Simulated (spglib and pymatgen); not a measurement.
Space group R-3, hexagonal axes (No. 148); a = b = 5.079 Å, c = 14.187 Å, α = β = 90.00°, γ = 120.00°

```json
[
 {"atom": "Ni", "site": "3a", "symmetry": "-3.", "x": "0.0000", "y": "0.0000", "z": "0.0000"},
 {"atom": "Pb", "site": "3b", "symmetry": "-3.", "x": "0.0000", "y": "0.0000", "z": "0.5000"},
 {"atom": "F", "site": "18f", "symmetry": "1", "x": "0.3546", "y": "0.0133", "z": "0.2522"}
]
```

Problem. With the formal charges Ni +2, Pb +4, F -1, give the electrostatic site potentials and the Ewald energy per formula unit.

Solution. Ewald energy -130.36 eV per NiPbF6 (-12578 kJ/mol). Potentials: Ni (3a) -23.53 V, Pb (3b) -35.06 V, F (18f) 12.24 V (zero of potential: the cell average). This is the point-charge term alone, without repulsion, polarisation or covalency.

Structure: Materials Project mp-20854, relaxed with DFT. Analysis: spglib and pymatgen, 0.01 Å.
